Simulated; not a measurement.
Cl₃Tb (SMILES [Cl][Tb]([Cl])[Cl]), septet, at a GFN2-xTB geometry (such geometries of metal compounds can be far from the true shape) (core potentials on Tb); the program with HF/def2-SV(P).

The input:
Input for the program:
```yaml
crystal:
  periodic: [false, false, false]
  atoms:
    - {symbol: Tb, position_ang: [-0.17109882, 0.16208042, -0.16573095]}
    - {symbol: Cl, position_ang: [2.12607225, -0.91828929, 0.30382069]}
    - {symbol: Cl, position_ang: [0.19460027, -1.28006356, 1.94404564]}
    - {symbol: Cl, position_ang: [-1.66647117, 1.57863361, -1.61418916]}
basis:
  gaussian:
    orbitals: def2-SV_P_.json
hamiltonian:
  xc: hf
magnetization: {spin_polarized: true, initial_magnetization: 6}
```
The basis file holds def2-SV(P) in the JSON format of the Basis Set Exchange.

Write the output that the program gives for this input, abridged.


```
Functional definition: HF
basis functions trapped inside cores are left out: 1
1169 factors; integrals over basis functions are off by at most 4.5e-4 eV
mean field evaluation 1: about -59812.6820 eV, gradient 1.3e2 eV
mean field evaluation 2: about -59812.7132 eV, gradient 1.3e2 eV
mean field evaluation 4: about -59840.9296 eV, gradient 3.2e1 eV
mean field evaluation 8: about -59845.5070 eV, gradient 9.1e-1 eV
mean field evaluation 16: about -59845.7973 eV, gradient 2.9e-1 eV
mean field evaluation 32: about -59845.8072 eV, gradient 5.0e-2 eV
mean field evaluation 64: about -59848.8003 eV, gradient 4.4e-4 eV
mean field evaluation 96: about -59848.8006 eV, gradient 1.1e-5 eV
mean field evaluation 128: about -59848.8005 eV, gradient 6.7e-4 eV
mean field evaluation 160: about -59848.6042 eV, gradient 2.0e-1 eV
mean field evaluation 192: about -59846.6107 eV, gradient 4.1e0 eV
mean field evaluation 224: about -59843.1982 eV, gradient 1.4e0 eV
mean field evaluation 256: about -59841.0410 eV, gradient 3.5e0 eV
mean field evaluation 288: about -59848.7442 eV, gradient 5.2e-1 eV
mean field evaluation 320: about -59848.6606 eV, gradient 1.2e-1 eV
mean field evaluation 352: about -59845.4402 eV, gradient 9.1e-1 eV
mean field evaluation 384: about -59847.9251 eV, gradient 9.8e0 eV
mean field -59848.80060956 eV, -2199.4028554272 hartree, gradient 9.4e-6 eV, S^2 12.013609; 6 other end points of the search recorded, 0 dependent functions left out
reference -59848.80060956 eV, -2199.4028554272 hartree; 47, 41 occupied and 75, 81 virtual orbitals, 1169 factors
Total energy: -59848.80060956 eV, -2199.4028554272 hartree
```
